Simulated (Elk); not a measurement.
Input and output of a self-consistent single point for PdAu3 (P1, 4 atoms in the cell) (Elk)

Method of the run: PBEsol, all-electron FP-LAPW, Elk's shipped species files, APW+lo basis with extra local orbitals run with Elk.

Input as run:

```
tasks
  0

xctype
  22

rgkmax
  8.0

gmaxvr
  14.0

nxlo
  2

lorbcnd
  .true.

rmtscf
  0.88

lmaxi
  3

stype
  0

swidth
  0.00183747

maxscl
  100

avec
   -3.8788518434    3.8788518434    7.5639122727
    3.8788518434   -3.8788518434    7.5639122727
    3.8788518434    3.8788518434   -7.5639122727

sppath
  './'

atoms
  2
  'Pd.in'
  1
  -0.0306080000  0.0036940000  -0.0135890000    0.0 0.0 0.0
  'Au.in'
  3
  0.7670960000  0.2285060000  0.4929120000    0.0 0.0 0.0
  0.2608740000  0.7677480000  0.5268250000    0.0 0.0 0.0
  0.5026380000  0.5000530000  -0.0061480000    0.0 0.0 0.0

ngridk
  5 5 6
```

Output (repeated stretches shortened):

```
│ Elk code version 10.2.4 │

All units are atomic (Hartree, Bohr, etc.)

│ Ground-state run starting from atomic densities │

Lattice vectors :
  -3.878851843       3.878851843       7.563912273
   3.878851843      -3.878851843       7.563912273
   3.878851843       3.878851843      -7.563912273

Unit cell volume      :    455.2111149
Brillouin zone volume :   0.5449124709

Muffin-tin inner radius fraction :   0.1000000000E-01

Nuclei treated as point charges

Species :    1 (Pd)
 parameters loaded from : Pd.in
 name : palladium
 nuclear charge    :   -46.00000000
 electronic charge :    46.00000000
 atomic mass :    193991.7925
 muffin-tin radius :    2.288000000
 number of radial points in muffin-tin :    497
 atomic positions (lattice), magnetic fields (Cartesian) :
   1 :   0.00000000  0.00000000  0.00000000    0.00000000  0.00000000  0.00000000

Species :    2 (Au)
 parameters loaded from : Au.in
 name : gold
 nuclear charge    :   -79.00000000
 electronic charge :    79.00000000
 atomic mass :    359048.0559
 muffin-tin radius :    2.464000000
 number of radial points in muffin-tin :    697
 atomic positions (lattice), magnetic fields (Cartesian) :
   1 :   0.79770400  0.22481200  0.50650100    0.00000000  0.00000000  0.00000000
   2 :   0.29148200  0.76405400  0.54041400    0.00000000  0.00000000  0.00000000
   3 :   0.53324600  0.49635900  0.00744100    0.00000000  0.00000000  0.00000000

Total number of atoms per unit cell :    4

Spin treatment :
 spin-unpolarised

Number of Bravais lattice symmetries :   16
Number of crystal symmetries         :    1
Crystal has no inversion symmetry
Complex Hermitian eigensolver will be used

k-point grid :      5     5     6
k-point offset :    0.000000000       0.000000000       0.000000000
k-point set is reduced with full crystal symmetry group
Total number of k-points :      150

Muffin-tin radius times maximum |G+k| :    8.000000000
 using average radius
   [... lines left out ...]
Maximum |G| for potential and density :    14.00000000
 potential will be trimmed for |G| > 2 gkmax
Constant for pseudocharge density :    9
Radial integration step length :    4

G-vector grid sizes :     42    42    42
Number of G-vectors :    21057

Maximum angular momentum used for
 APW functions                      :    8
 outer part of muffin-tin           :    6
 inner part of muffin-tin           :    3

Total nuclear charge    :   -283.0000000
Total core charge       :    172.0000000
Total valence charge    :    111.0000000
Total excess charge     :    0.000000000
Total electronic charge :    283.0000000

Effective Wigner radius, rₛ :   0.7268519127

Number of empty states         :   16
Total number of valence states :   72
Total number of core states    :  172

Conduction state local-orbitals added automatically
Total number of local-orbitals :  383

Exchange-correlation functional :     22     0     0
 PBEsol, Phys. Rev. Lett. 100, 136406 (2008)
 gradient requirement :    1
 generalised gradient approximation (GGA)

Smearing type :    0
 Gaussian
Smearing width :   0.1837470000E-02
Effective electronic temperature (K) :    580.2271348

Mixing type :    3
 Broyden mixing, J. Phys. A: Math. Gen. 17, L317 (1984)

Kohn-Sham potential initialised from atomic data
│ Self-consistent loop started │
│ Loop number : 1 │
 total energy                :     -62158.5945278
│ Loop number : 2 │
 total energy                :     -62159.4852190
RMS change in Kohn-Sham potential (target) :   0.2440948091     (  0.1000000000E-05)
Absolute change in total energy (target)   :   0.8906911833     (  0.1000000000E-03)
│ Loop number : 3 │
 total energy                :     -62162.8725024
RMS change in Kohn-Sham potential (target) :   0.2331001953     (  0.1000000000E-05)
Absolute change in total energy (target)   :    3.609956171     (  0.1000000000E-03)
│ Loop number : 4 │
 total energy                :     -62167.5415476
RMS change in Kohn-Sham potential (target) :   0.1825153769     (  0.1000000000E-05)
Absolute change in total energy (target)   :    5.571534226     (  0.1000000000E-03)
│ Loop number : 5 │
 total energy                :     -62169.3854091
RMS change in Kohn-Sham potential (target) :   0.1481724381     (  0.1000000000E-05)
Absolute change in total energy (target)   :    3.236745055     (  0.1000000000E-03)
   [... lines left out ...]
Absolute change in total energy (target)   :   0.3245291366E-02 (  0.1000000000E-03)
│ Loop number : 16 │
 total energy                :     -62172.8518137
RMS change in Kohn-Sham potential (target) :   0.1169526600E-05 (  0.1000000000E-05)
Absolute change in total energy (target)   :   0.1395849191E-02 (  0.1000000000E-03)
│ Loop number : 17 │
 total energy                :     -62172.8517450
RMS change in Kohn-Sham potential (target) :   0.3960693941E-06 (  0.1000000000E-05)
Absolute change in total energy (target)   :   0.4176291477E-03 (  0.1000000000E-03)
│ Loop number : 18 │
 total energy                :     -62172.8517049
RMS change in Kohn-Sham potential (target) :   0.3139625507E-06 (  0.1000000000E-05)
Absolute change in total energy (target)   :   0.1445316302E-03 (  0.1000000000E-03)
│ Loop number : 19 │
 total energy                :     -62172.8517259
RMS change in Kohn-Sham potential (target) :   0.3902069370E-07 (  0.1000000000E-05)
Absolute change in total energy (target)   :   0.1515232725E-04 (  0.1000000000E-03)
Convergence targets achieved

│ Loop number : 20 │

Energies :
 Fermi                       :     0.347081077706
 sum of eigenvalues          :     -38138.7352068
 electron kinetic            :      70905.3292550
 core electron kinetic       :      68079.9874054
 Coulomb                     :     -131855.581186
 Coulomb potential           :     -107434.258544
 nuclear-nuclear             :     -4891.11011214
 electron-nuclear            :     -146494.683603
 Hartree                     :      19530.2125295
 Madelung                    :     -78138.4519138
 xc potential                :     -1609.80591761
 exchange                    :     -1203.58987925
 correlation                 :     -19.0099162543
 total energy                :     -62172.8517264

Density of states at Fermi energy :    80.60783751
 (states/Hartree/unit cell)

Estimated indirect band gap :   0.2762321204E-03
 from k-point     90 to k-point      4
Estimated direct band gap   :   0.5049507845E-02
 at k-point     39

Charges :
 core                        :    172.0000000
 valence                     :    111.0000000
 interstitial                :    6.861890969
 muffin-tins (core leakage)
  species :    1 (Pd)
   atom    1                 :    44.21546878     (  0.8150359676E-07)
  species :    2 (Au)
   atom    1                 :    77.31120195     (  0.5996450709E-03)
   atom    2                 :    77.30822803     (  0.5994292788E-03)
   atom    3                 :    77.30321027     (  0.5991269165E-03)
 total in muffin-tins        :    276.1381090
 total calculated charge     :    282.9983077
 total charge                :    283.0000000
 error                       :   0.1692340058E-02

│ Self-consistent loop stopped │
```

The run converged in 20 iterations. The count includes the last loop, which Elk runs after its targets are met.

The starting cell comes from a database of computed structures (which also holds hypothetical and non-ambient phases and stackings), without a prior relaxation at this level. Its atoms were displaced at random from the sites of space group no. 139. Spin-orbit coupling is off. Spin polarisation is off. Values depend on the basis (sphere radii, cutoffs, local orbitals), which need not be converged. The log's line on a gap gives a spacing of levels on this mesh, which the program prints for metals too.

Cost on one core of a shared machine: roughly 20 min.
